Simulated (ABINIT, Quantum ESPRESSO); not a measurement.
An ABINIT input for a self-consistent single point of MgO (P1, 2 atoms in the cell) (DFT, PBE, plane waves, norm-conserving pseudopotentials (PseudoDojo nc-sr-05 PBE standard)):

```
# MgO, PseudoDojo nc-sr-05 PBE standard
pp_dirpath "./"
pseudos "Mg.upf, O.upf"
acell 2.9656058403 2.9656058403 2.9656058403 Angstrom
rprim
         0.0000000000    0.7071067812    0.7071067812
         0.7071067812    0.0000000000    0.7071067812
         0.7071067812    0.7071067812    0.0000000000
natom 2
ntypat 2
znucl 12 8
typat 1 2
xcart
         2.0952469080    0.0181956690    2.0849820930
         2.0987530920    2.0788043310    2.1090179070
      Angstrom
ecut 42
occopt 1
nband 12
kptopt 1
ngkpt 11 11 11
nshiftk 1
shiftk 0 0 0
nstep 50
tolvrs 1.0e-12
diemac 4
prtwf 0
prtden 0
prtvol 1
enunit 1
```

**Question.** Give the Quantum ESPRESSO input for the same structure, mesh, smearing and functional.

**Answer.** This is the input that was run; spellings and numerical settings could be chosen otherwise.

```fortran
&control
 calculation = 'scf'
 prefix = 'scf'
 outdir = './out'
 pseudo_dir = './'
 tprnfor = .true.
 tstress = .true.
/
&system
 ibrav = 0
 celldm(1) = 5.60418283
 nat = 2
 ntyp = 2
 ecutwfc = 55
 ecutrho = 440
 occupations = 'fixed'
 nbnd = 8
/
&electrons
 conv_thr = 1.0d-10
/
ATOMIC_SPECIES
Mg    24.3050  Mg.pbe-n-kjpaw_psl.0.3.0.UPF
O     15.9990  O.pbe-n-kjpaw_psl.0.1.UPF
CELL_PARAMETERS alat
   0.00000000     0.70710678     0.70710678
   0.70710678     0.00000000     0.70710678
   0.70710678     0.70710678     0.00000000
ATOMIC_POSITIONS crystal
Mg    0.00189100   -0.00762200    0.00678600
O     0.49810900    0.50762200    0.49321400
K_POINTS automatic
11 11 11  0 0 0
```

Basis settings and potentials, where a program has them, do not carry over. This input uses DFT, PBE, plane waves, SSSP 1.1.2 efficiency (PBE) pseudopotentials.

The starting cell comes from a database of computed structures (which also holds hypothetical and non-ambient phases and stackings), without a prior relaxation at this level. Its atoms were displaced at random from the sites of space group no. 225.
